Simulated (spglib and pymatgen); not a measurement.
Simulated powder pattern, Fe Kα, λ = 1.93735 Å (kinematic, ideal powder, no thermal factors, no anomalous dispersion; the 14 strongest lines at most, above 1 %, up to 2θ = 90°):

```json
[
 {"2θ (°)": "13.63", "I/Imax (%)": "100"},
 {"2θ (°)": "23.73", "I/Imax (%)": "25"},
 {"2θ (°)": "28.81", "I/Imax (%)": "18"},
 {"2θ (°)": "36.61", "I/Imax (%)": "22"},
 {"2θ (°)": "37.66", "I/Imax (%)": "8.8"},
 {"2θ (°)": "45.00", "I/Imax (%)": "37"},
 {"2θ (°)": "50.68", "I/Imax (%)": "9.4"},
 {"2θ (°)": "51.85", "I/Imax (%)": "15"},
 {"2θ (°)": "53.88", "I/Imax (%)": "6.1"},
 {"2θ (°)": "55.51", "I/Imax (%)": "23"},
 {"2θ (°)": "57.45", "I/Imax (%)": "16"},
 {"2θ (°)": "62.32", "I/Imax (%)": "6.3"},
 {"2θ (°)": "65.14", "I/Imax (%)": "8.4"},
 {"2θ (°)": "68.35", "I/Imax (%)": "19"}
]
```

### Question
Pick the candidate that matches the pattern.
A) Cs(MoS)3, P6₃/m (No. 176), a = b = 9.4229 Å, c = 4.4310 Å, α = β = 90.00°, γ = 120.00°
B) CsTaS3, P6₃mc (No. 186), a = b = 7.4276 Å, c = 6.0364 Å, α = β = 90.00°, γ = 120.00°
C) CsHS, I4/m (No. 87), a = b = 8.3099 Å, c = 9.1629 Å, α = β = γ = 90.00°
D) CsLaS2, R-3m, hexagonal axes (No. 166), a = b = 4.3320 Å, c = 24.3019 Å, α = β = 90.00°, γ = 120.00°

### Answer
A, Cs(MoS)3, P6₃/m (No. 176), a = b = 9.4229 Å, c = 4.4310 Å, α = β = 90.00°, γ = 120.00°

Other candidates: CsHS, DFT-relaxed, Materials Project mp-1183955; CsTaS3, DFT-relaxed, Materials Project mp-1225870; CsLaS2, DFT-relaxed, Materials Project mp-561586.

Structure: Materials Project mp-561682, relaxed with DFT. Worked out with spglib and pymatgen to 0.01 Å.
